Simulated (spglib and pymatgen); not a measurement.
The cell below is in an arbitrary setting: basis, origin, orientation and order of atoms are not standard.

```yaml
crystal:
  lattice:
    - [0.00000, 4.64453, 0.00000]
    - [-4.64453, 4.64453, 11.96091]
    - [0.00000, 4.64453, 11.96091]
  atoms:
    - { symbol: Co, position: [0.86469, 0.49128, 0.61095] }
    - { symbol: Ho, position: [0.55889, 0.49128, 0.91675] }
    - { symbol: Ho, position: [0.17049, 0.49128, 0.30515] }
    - { symbol: In, position: [0.98453, 0.99128, 0.99111] }
    - { symbol: In, position: [0.86469, 0.49128, 0.11095] }
    - { symbol: In, position: [0.74485, 0.99128, 0.23079] }
    - { symbol: In, position: [0.36469, 0.99128, 0.61095] }
    - { symbol: In, position: [0.66864, 0.99128, 0.80700] }
    - { symbol: In, position: [0.06074, 0.99128, 0.41490] }
    - { symbol: In, position: [0.24485, 0.49128, 0.73079] }
    - { symbol: In, position: [0.48453, 0.49128, 0.49111] }
```

Q: What is the symmetry of this crystal? Give space group, standard cell and sites.

A: Tetragonal, point group 4/mmm, Pearson symbol tP11; the primitive cell holds 11 atoms. Sites, in one of the equivalent choices of origin:

Space group P4/mmm (No. 123); a = b = 4.645 Å, c = 11.961 Å, α = β = γ = 90.00°

| atom | site | symmetry | x | y | z |
|---|---|---|---|---|---|
| Ho | 2g | 4mm | 0.0000 | 0.0000 | 0.3058 |
| In | 4i | 2mm. | 0.0000 | 0.5000 | 0.1198 |
| In | 2e | mmm. | 0.0000 | 0.5000 | 0.5000 |
| In | 2h | 4mm | 0.5000 | 0.5000 | 0.3040 |
| Co | 1a | 4/mmm | 0.0000 | 0.0000 | 0.0000 |

Structure: Materials Project mp-1095593, relaxed with DFT. Analysis: spglib and pymatgen, 0.01 Å.
